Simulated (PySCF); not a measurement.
Gas-phase reaction: C3H8 → C3H4 (allene) + 4 H

Computed with PySCF and rigid-rotor harmonic-oscillator thermochemistry at 1 bar. The comparison is the NASA 1993 polynomial table, which mixes measured and estimated data. † marks an energy on the PBE0/def2-TZVP geometry and frequencies; other levels use their own. MP2 and CCSD(T) freeze the core. 6-31G* has spherical d functions here. Open shells (unrestricted): H (multiplicity 2); the rest are closed-shell singlets. B3LYP is the form with VWN-RPA correlation. MP2 isn't extrapolated to the basis-set limit. CCSD(T) isn't extrapolated to the basis-set limit.

```csv
level,"ΔH°(298 K), kJ"
table,1167.6
B3LYP/def2-TZVP†,…
CCSD(T)/def2-TZVPP†,…
HF/6-31G*,963.8
MP2/def2-SVP†,1106.4
MP2/def2-TZVPP†,1128.6
PBE0/def2-SVP†,…
PBE0/def2-TZVP,1142.2
r2SCAN/def2-TZVP†,1146.4
LDA/def2-TZVP†,…
ωB97M-V/def2-TZVP†,1159.0
```

Some entries are withheld; supply them.


- B3LYP/def2-TZVP†, ΔH°(298 K), kJ: 1144.0
- CCSD(T)/def2-TZVPP†, ΔH°(298 K), kJ: 1159.0
- PBE0/def2-SVP†, ΔH°(298 K), kJ: 1152.3
- LDA/def2-TZVP†, ΔH°(298 K), kJ: 1245.9
